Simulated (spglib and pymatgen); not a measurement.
A powder of Y2InNi2 is tetragonal.

Simulated powder pattern, Cu Kα, λ = 1.54184 Å (kinematic, ideal powder, no thermal factors, no anomalous dispersion; the 18 strongest lines at most, above 1 %, up to 2θ = 90°):

| 2θ (°) | I/Imax (%) |
|---|---|
| 29.93 | 12 |
| 34.57 | 22 |
| 34.66 | 73 |
| 36.83 | 100 |
| 38.81 | 59 |
| 44.52 | 11 |
| 46.37 | 10 |
| 49.97 | 20 |
| 51.34 | 12 |
| 57.62 | 11 |
| 59.11 | 16 |
| 62.18 | 7.7 |
| 65.01 | 25 |
| 70.32 | 20 |
| 74.30 | 6.6 |
| 74.46 | 8.0 |
| 85.01 | 8.4 |
| 88.41 | 8.0 |

Problem. Assign Miller indices and find the cell.

Solution. Centring P, a = b = 7.3377 Å, c = 3.6506 Å, α = β = γ = 90.00°. Lines: 29.93° (111), 34.57° (220), 34.66° (201), 36.83° (211), 38.81° (310), 44.52° (320), 46.37° (311), 49.97° (002), 51.34° (410), 57.62° (411), 59.11° (331), 62.18° (222), 65.01° (312), 70.32° (511), 74.30° (521), 74.46° (412), 85.01° (213), 88.41° (621). The structure behind the pattern has space group P4/mbm (No. 127); the lines alone need not fix it.

Coordinates from mp-1079576 of the Materials Project (computed, not measured). Worked out with spglib and pymatgen to 0.01 Å.
